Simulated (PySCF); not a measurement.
Gas-phase reaction: WO₂F₂ + 2 F₂ = WF₆ + O₂

Computed with PySCF and rigid-rotor harmonic-oscillator thermochemistry at 1 bar. † marks an energy on the PBE0/def2-TZVP geometry and frequencies; other levels use their own. CCSD(T) freezes the core. Open shells (unrestricted): O₂ (multiplicity 3); the rest are closed-shell singlets. B3LYP is the form with VWN-RPA correlation. W: scalar-relativistic def2 core potential, no spin-orbit coupling. WO₂F₂: computed as isolated molecules; such fragments, hydroxides, amides, oligomers or adducts are transient or little studied in the gas. CCSD(T) isn't extrapolated to the basis-set limit. The harmonic model lacks anharmonicity and excited electronic states, which grow with temperature; levels with a mode under 35 cm⁻¹ are left out. Warning, large T1 diagnostic: WF₆, WO₂F₂ (CCSD(T)/def2-SVP†).

ΔH° and ΔS° at 298 K: B3LYP/def2-TZVP† -783 kJ, -167 J/K; CCSD(T)/def2-SVP† -762 kJ, -167 J/K; HF/def2-TZVP† -935 kJ, -167 J/K; PBE/def2-TZVP† -760 kJ, -167 J/K; PBE0/def2-SVP† -831 kJ, -167 J/K; PBE0/def2-TZVP -798 kJ, -167 J/K.

### Question
With the heat capacities included, give log10 K (1 bar) at 1000, 1400, 1800, 2000, 2500 K from B3LYP/def2-TZVP†, CCSD(T)/def2-SVP†, HF/def2-TZVP†, PBE/def2-TZVP†, PBE0/def2-SVP†, PBE0/def2-TZVP.

### Answer
```
T (K)  B3LYP/def2-TZVP†  CCSD(T)/def2-SVP†  HF/def2-TZVP†  PBE/def2-TZVP†  PBE0/def2-SVP†  PBE0/def2-TZVP
-----  ----------------  -----------------  -------------  --------------  --------------  --------------
1000               32.5               31.4           40.4            31.3            35.0            33.2
1400               20.9               20.2           26.6            20.1            22.7            21.5
1800               14.6               14.0           19.0            13.9            16.0            15.0
2000               12.4               11.8           16.3            11.8            13.6            12.7
2500                8.4                8.0           11.6             7.9             9.4             8.7
```
